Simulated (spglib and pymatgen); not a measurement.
Space group P4/nmm, origin choice 1 (No. 129); a = b = 4.022 Å, c = 7.311 Å, α = β = γ = 90.00°

```tsv
atom	site	symmetry	x	y	z
Gd	2c	4mm	0.0000	0.5000	0.3431
Mn	2a	-4m2	0.0000	0.0000	0.0000
Si	2c	4mm	0.5000	0.0000	0.2122
```

All Si atoms are moved by 0.15 Å along [010], the rest is kept.

### Question
Give the symmetry of the changed crystal and its independent sites.

### Answer
Orthorhombic, point group mm2 (order 4, from 16), Pearson symbol oP6. Sites in one of the equivalent settings:

Space group Pmn2₁ (No. 31); a = c = 4.0218 Å, b = 7.3113 Å, α = β = γ = 90.00°

```
atom  site  symmetry       x       y       z
----  ----  --------  ------  ------  ------
Gd      2a       m..  0.5000  0.3431  0.0000
Mn      2a       m..  0.0000  0.0000  0.0000
Si      2a       m..  0.0000  0.2122  0.5373
```

Structure: Materials Project mp-20553, relaxed with DFT. Worked out with spglib and pymatgen to 0.01 Å.
